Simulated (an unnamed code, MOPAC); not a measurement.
Isomers of C3H8O: 1 is CC(C)O, 2 is CCOC; one conformer of each (the lowest of an xTB search), B3LYP-D3(BJ)/def2-TZVP minima.
Isomer 1 (charge 0, multiplicity 1):
```xyz
12

C      1.23336    -0.42653    -0.21718
C     -0.13001     0.19829    -0.48229
C     -1.19306    -0.28765     0.49404
O     -0.04921     1.62677    -0.48554
H      1.19152    -1.51419    -0.30605
H      1.57461    -0.18770     0.79489
H      1.97015    -0.04780    -0.92591
H     -0.44245    -0.04850    -1.50003
H     -1.32027    -1.37042     0.43014
H     -0.90859    -0.04563     1.52276
H     -2.15083     0.18811     0.28204
H      0.22477     1.91526     0.39313
```
Isomer 2 (charge 0, multiplicity 1):
```xyz
12

C     -1.433     0.008     0.325
C     -0.374    -0.688    -0.519
O      0.659     0.176    -0.966
C      1.566     0.564     0.042
H     -2.241    -0.689     0.557
H     -1.028     0.371     1.271
H     -1.854     0.856    -0.218
H     -0.826    -1.090    -1.427
H      0.064    -1.529     0.037
H      1.998    -0.310     0.547
H      2.366     1.121    -0.444
H      1.102     1.208     0.797
```

No zero-point or thermal terms.

The state that AM1 reach isn't checked.

Programs: unnamed code (Gaussian basis) for Hartree–Fock, density functionals and correlated methods; MOPAC for AM1 (differences of heats of formation). Values without a source in brackets are computed.

Problem. One of these levels gives 0.475 eV for the electronic energy of isomer 2 less that of isomer 1. Which one is it?
A) SVWN5/def2-TZVPP
B) PBE/def2-TZVPP
C) AM1

Solution. C, AM1. The others give 0.595 (SVWN5/def2-TZVPP), 0.549 (PBE/def2-TZVPP)

The unnamed code is a program for electronic structure.
